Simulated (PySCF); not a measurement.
Br$_{4}$Ge (SMILES [Br][Ge]([Br])([Br])[Br]), singlet, at a GFN2-xTB geometry. Base run: DF-R2SCAN/3-21G (PySCF).

The PySCF input:
```python
from pyscf import gto, scf, dft

mol = gto.Mole()
mol.atom = '''
    Br    2.025357   -0.868343    0.820539
    Ge    0.000000    0.000000   -0.000000
    Br   -1.126720   -1.661927   -1.223876
    Br   -1.342950    0.692710    1.801669
    Br    0.444314    1.837561   -1.398332
'''
mol.basis = '3-21g'
mol.charge = 0
mol.spin = 0
mol.verbose = 5
mol.build()

mf = dft.RKS(mol)
mf.xc = 'r2scan'
mf = mf.density_fit(auxbasis='def2-universal-jkfit')
mf.kernel()
```

Each row names what was changed in the base input (with any setting that the change needs).

```csv
change,ΔE vs base (mEh),grid points,electrons on the grid
base,0.000,102336,172.00001
"grids.atom_grid = (150, 974)",-0.181,351688,172.00000
grids.prune = dft.gen_grid.treutler_prune,0.000,103504,172.00001
grids.level = 2,0.421,65336,172.00002
grids.becke_scheme = stratmann,0.008,102336,172.00000
"grids.atom_grid = (99, 590)",-0.123,141944,171.99998
grids.radi_method = mura_knowles,-0.210,96160,172.00001
"grids.atom_grid = (30, 110)",214.1,12240,171.99727
small_rho_cutoff = 0,0.000,102336,172.00001
grids.prune = off,0.000,195304,172.00001
grids.radi_method = gauss_chebyshev,-1.421,102544,172.00001
```
